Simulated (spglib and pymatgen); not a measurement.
```cif
data_Ba3O72P18Zr12
_chemical_formula_sum 'Ba3 Zr12 P18 O72'
_space_group_name_H-M_alt 'R-3 :H'
_space_group_IT_number 148
_space_group_name_Hall '-R 3'
_cell_length_a 8.85325
_cell_length_b 8.85325
_cell_length_c 24.14799
_cell_angle_alpha 90.000
_cell_angle_beta 90.000
_cell_angle_gamma 120.000
loop_
_atom_site_label
_atom_site_type_symbol
_atom_site_symmetry_multiplicity
_atom_site_Wyckoff_symbol
_atom_site_fract_x
_atom_site_fract_y
_atom_site_fract_z
_atom_site_occupancy
Ba1 Ba 3 a 0.00000 0.00000 0.00000 1
Zr1 Zr 6 c 0.00000 0.00000 0.35447 1
Zr2 Zr 6 c 0.00000 0.00000 0.15103 1
P1 P 18 f 0.37817 0.04963 0.08163 1
O1 O 18 f 0.44890 0.17440 0.03150 1
O2 O 18 f 0.18087 0.19983 0.19883 1
O3 O 18 f 0.18767 0.00793 0.09223 1
O4 O 18 f 0.04557 0.21313 0.40223 1
```

Question: Which lines does a powder of this crystal give with neutron radiation (λ = 1.5401 Å)?

Answer: Simulated powder pattern, neutron, λ = 1.5401 Å (kinematic, ideal powder, no thermal factors, coherent scattering alone; the 30 strongest lines at most, above 1 %, up to 2θ = 90°):

| 2θ (°) | I/Imax (%) | hkl |
|---|---|---|
| 13.67 | 24 | (0 1 -1 2) |
| 18.69 | 14 | (1 0 -1 4) |
| 22.90 | 100 | (2 -1 -1 3)+(1 1 -2 3) |
| 27.53 | 22 | (0 2 -2 4) |
| 29.97 | 25 | (2 -1 -1 6)+(1 1 -2 6) |
| 31.05 | 15 | (2 1 -3 1)+(3 -1 -2 1) |
| 39.06 | 11 | (1 0 -1 10) |
| 40.61 | 21 | (2 1 -3 7)+(3 -1 -2 7) |
| 41.82 | 14 | (0 3 -3 6)+(3 0 -3 6) |
| 42.30 | 29 | (4 -2 -2 3)+(2 2 -4 3) |
| 46.79 | 22 | (2 2 -4 6)+(4 -2 -2 6) |
| 49.05 | 35 | (3 -1 -2 10)+(2 1 -3 10) |
| 50.35 | 27 | (4 -3 -1 7)+(1 3 -4 7) |
| 54.81 | 36 | (1 4 -5 0)+(4 1 -5 0) |
| 56.08 | 11 | (5 -1 -4 3)+(4 1 -5 3) |
| 57.70 | 16 | (4 -3 -1 10)+(1 3 -4 10) |
| 58.62 | 12 | (2 0 -2 14) |
| 59.00 | 13 | (2 1 -3 13)+(3 -1 -2 13) |
| 64.09 | 11 | (3 3 -6 3)+(6 -3 -3 3) |
| 70.00 | 20 | (5 1 -6 4)+(6 -1 -5 4) |
| 74.04 | 24 | (5 1 -6 7)+(6 -1 -5 7) |
| 74.11 | 17 | (6 0 -6 0) |
| 74.28 | 18 | (1 2 -3 17)+(3 -2 -1 17) |
| 78.76 | 12 | (7 -5 -2 3)+(2 5 -7 3) |
| 80.43 | 18 | (0 1 -1 20) |
| 81.15 | 13 | (7 -3 -4 7)+(4 3 -7 7) |
| 81.95 | 15 | (5 2 -7 6)+(7 -2 -5 6) |
| 82.62 | 17 | (6 -5 -1 11)+(1 5 -6 11) |
| 84.76 | 18 | (2 4 -6 13)+(6 -4 -2 13) |
| 87.12 | 19 | (4 3 -7 10)+(7 -3 -4 10) |

The structure is the DFT-relaxed one (GGA, GGA+U or r2SCAN) of Materials Project entry mp-560308. Analysis: spglib and pymatgen, 0.01 Å.
